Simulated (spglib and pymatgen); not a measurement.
## Ba(TbS₂)₂: one structure

```cif
data_Ba4S16Tb8
_chemical_formula_sum 'Ba4 Tb8 S16'
_space_group_name_H-M_alt 'Pnma'
_space_group_IT_number 62
_space_group_name_Hall '-P 2ac 2n'
_cell_length_a 12.31415
_cell_length_b 4.06509
_cell_length_c 14.59309
_cell_angle_alpha 90.000
_cell_angle_beta 90.000
_cell_angle_gamma 90.000
loop_
_atom_site_label
_atom_site_type_symbol
_atom_site_symmetry_multiplicity
_atom_site_Wyckoff_symbol
_atom_site_fract_x
_atom_site_fract_y
_atom_site_fract_z
_atom_site_occupancy
Ba1 Ba 4 c 0.24257 0.75000 0.33852 1
Tb1 Tb 4 c 0.06801 0.75000 0.10864 1
Tb2 Tb 4 c 0.42126 0.25000 0.10199 1
S1 S 4 c 0.20730 0.25000 0.16434 1
S2 S 4 c 0.12429 0.25000 0.47698 1
S3 S 4 c 0.02246 0.25000 0.71697 1
S4 S 4 c 0.41956 0.25000 0.42293 1
```

Problem. Which lines does a powder of this crystal give with neutron radiation (λ = 1.5401 Å)?

Solution. Simulated powder pattern, neutron, λ = 1.5401 Å (kinematic, ideal powder, no thermal factors, coherent scattering alone; the 30 strongest lines at most, above 1 %, up to 2θ = 90°):

```csv
2θ (°),I/Imax (%),hkl
24.37,52,(004)
24.86,100,(302)
26.09,77,(112)
26.24,40,(210)
29.51,62,(113)
31.51,28,(402)
31.54,40,(311)
33.77,34,(114)
36.11,89,(214)
36.57,66,(410)
39.80,50,(206)
43.19,27,(306)
43.95,43,(116)
44.07,31,(600)
44.44,77,(414)
44.53,83,(020)+(601)
44.73,51,(512)
45.86,52,(216)
51.00,38,(604)
51.66,53,(322)
61.24,48,(226)
63.76,29,(326)
64.45,34,(620)
69.98,47,(624)
79.13,43,(718)
81.60,31,(10 1 0)
81.96,31,(434)
82.83,30,(2 2 10)
83.20,43,(1 1 12)
86.72,28,(922)
```

The structure is the DFT-relaxed one (GGA, GGA+U or r2SCAN) of Materials Project entry mp-1193223. Worked out with spglib and pymatgen to 0.01 Å.
